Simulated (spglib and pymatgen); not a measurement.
```cif
data_O16Se4Si4Tb8
_chemical_formula_sum 'Tb8 Si4 Se4 O16'
_space_group_name_H-M_alt 'Pbcm'
_space_group_IT_number 57
_space_group_name_Hall '-P 2c 2b'
_cell_length_a 6.08869
_cell_length_b 7.01891
_cell_length_c 10.88897
_cell_angle_alpha 90.000
_cell_angle_beta 90.000
_cell_angle_gamma 90.000
loop_
_atom_site_label
_atom_site_type_symbol
_atom_site_symmetry_multiplicity
_atom_site_Wyckoff_symbol
_atom_site_fract_x
_atom_site_fract_y
_atom_site_fract_z
_atom_site_occupancy
Tb1 Tb 4 c 0.60954 0.25000 0.00000 1
Tb2 Tb 4 d 0.13334 0.02963 0.25000 1
Si1 Si 4 c 0.11462 0.25000 0.00000 1
Se1 Se 4 d 0.42875 0.37126 0.25000 1
O1 O 8 e 0.27694 0.06941 0.03171 1
O2 O 8 e 0.05120 0.76097 0.12025 1
```

### Question
List the strongest reflections for Cu Kα radiation (λ = 1.54184 Å).

### Answer
Simulated powder pattern, Cu Kα, λ = 1.54184 Å (kinematic, ideal powder, no thermal factors, no anomalous dispersion; the 30 strongest lines at most, above 1 %, up to 2θ = 90°):

```json
[
 {"2θ (°)": "20.97", "d (Å)": "4.237", "I/Imax (%)": "48", "hkl": "(111)"},
 {"2θ (°)": "21.90", "d (Å)": "4.059", "I/Imax (%)": "41", "hkl": "(102)"},
 {"2θ (°)": "25.35", "d (Å)": "3.513", "I/Imax (%)": "42", "hkl": "(112)"},
 {"2θ (°)": "29.38", "d (Å)": "3.041", "I/Imax (%)": "30", "hkl": "(120)"},
 {"2θ (°)": "30.30", "d (Å)": "2.950", "I/Imax (%)": "100", "hkl": "(022)"},
 {"2θ (°)": "30.53", "d (Å)": "2.929", "I/Imax (%)": "23", "hkl": "(121)"},
 {"2θ (°)": "31.40", "d (Å)": "2.849", "I/Imax (%)": "10", "hkl": "(113)"},
 {"2θ (°)": "32.05", "d (Å)": "2.793", "I/Imax (%)": "18", "hkl": "(210)"},
 {"2θ (°)": "32.90", "d (Å)": "2.722", "I/Imax (%)": "71", "hkl": "(004)"},
 {"2θ (°)": "33.11", "d (Å)": "2.705", "I/Imax (%)": "63", "hkl": "(211)"},
 {"2θ (°)": "36.15", "d (Å)": "2.485", "I/Imax (%)": "55", "hkl": "(212)+(104)"},
 {"2θ (°)": "38.63", "d (Å)": "2.331", "I/Imax (%)": "14", "hkl": "(123)"},
 {"2θ (°)": "40.76", "d (Å)": "2.213", "I/Imax (%)": "38", "hkl": "(213)"},
 {"2θ (°)": "41.34", "d (Å)": "2.184", "I/Imax (%)": "19", "hkl": "(130)"},
 {"2θ (°)": "42.20", "d (Å)": "2.141", "I/Imax (%)": "13", "hkl": "(131)"},
 {"2θ (°)": "44.68", "d (Å)": "2.028", "I/Imax (%)": "38", "hkl": "(124)"},
 {"2θ (°)": "46.59", "d (Å)": "1.949", "I/Imax (%)": "21", "hkl": "(214)"},
 {"2θ (°)": "47.83", "d (Å)": "1.902", "I/Imax (%)": "14", "hkl": "(302)"},
 {"2θ (°)": "49.67", "d (Å)": "1.836", "I/Imax (%)": "21", "hkl": "(312)"},
 {"2θ (°)": "52.08", "d (Å)": "1.756", "I/Imax (%)": "25", "hkl": "(232)"},
 {"2θ (°)": "53.34", "d (Å)": "1.717", "I/Imax (%)": "16", "hkl": "(215)+(313)"},
 {"2θ (°)": "53.81", "d (Å)": "1.703", "I/Imax (%)": "13", "hkl": "(134)"},
 {"2θ (°)": "57.14", "d (Å)": "1.612", "I/Imax (%)": "17", "hkl": "(026)"},
 {"2θ (°)": "57.19", "d (Å)": "1.611", "I/Imax (%)": "21", "hkl": "(142)"},
 {"2θ (°)": "60.38", "d (Å)": "1.533", "I/Imax (%)": "14", "hkl": "(234)+(330)"},
 {"2θ (°)": "60.87", "d (Å)": "1.522", "I/Imax (%)": "11", "hkl": "(216)"},
 {"2θ (°)": "69.49", "d (Å)": "1.353", "I/Imax (%)": "20", "hkl": "(422)"},
 {"2θ (°)": "70.94", "d (Å)": "1.329", "I/Imax (%)": "10", "hkl": "(404)"},
 {"2θ (°)": "83.79", "d (Å)": "1.154", "I/Imax (%)": "17", "hkl": "(254)+(350)"},
 {"2θ (°)": "88.30", "d (Å)": "1.107", "I/Imax (%)": "11", "hkl": "(426)"}
]
```

Structure: Materials Project mp-17913, relaxed with DFT. By spglib and pymatgen, symprec 0.01 Å.
